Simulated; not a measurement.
Input for the program: U-r2SCAN/def2-TZVPP on HORu (SMILES [OH][Ru]), 2S+1 = 6, a spin state set in the input, which need not be the lowest. Elements past Kr take the def2 small-core potentials; no spin–orbit coupling.

Input for the program:
```yaml
crystal:
  periodic: [false, false, false]
  atoms:
    - {symbol: Ru, position_ang: [-0.97574431, -0.78585871, -0.91960128]}
    - {symbol: O, position_ang: [0.26633487, -0.01355982, 0.35282558]}
    - {symbol: H, position_ang: [0.67624072, 0.84679013, 0.49645607]}
basis:
  gaussian:
    orbitals: def2-TZVPP
hamiltonian:
  xc: {name: r2SCAN}
magnetization: {spin_polarized: true, initial_magnetization: 5}
```

Program output:

```
WARN dft: RAYON_NUM_THREADS=1 ignored (pool sized by the plan → 1); use --threads N
Functional definition: r2SCAN
integrals: 0.02 GiB planned
539 factors; their error is unknown
mean field: 0.31 GiB planned
mean field evaluation 1: about -4638.9937 eV, gradient 4.0e1 eV
mean field evaluation 2: about -4547.9459 eV, gradient 1.3e2 eV
mean field evaluation 4: about -4644.1438 eV, gradient 9.9e0 eV
mean field evaluation 8: about -4644.5128 eV, gradient 4.9e-2 eV
mean field evaluation 16: about -4644.5109 eV, gradient 1.3e-3 eV
mean field evaluation 32: about -4644.5109 eV, gradient 1.2e-5 eV
mean field evaluation 64: about -4644.5109 eV, gradient 1.7e-6 eV
mean field evaluation 96: about -4644.3480 eV, gradient 9.9e-1 eV
mean field -4644.51088310 eV, -170.6826267915 hartree, gradient 7.4e-7 eV, S^2 8.753438; 9 other end points of the search recorded, 0 dependent functions left out
reference -4644.51090172 eV, -170.6826274756 hartree; 15, 10 occupied and 86, 91 virtual orbitals, 539 factors
Total energy: -4644.51090172 eV, -170.6826274756 hartree
```

The run converged.

Cost: about 28 core-seconds (a rough figure).
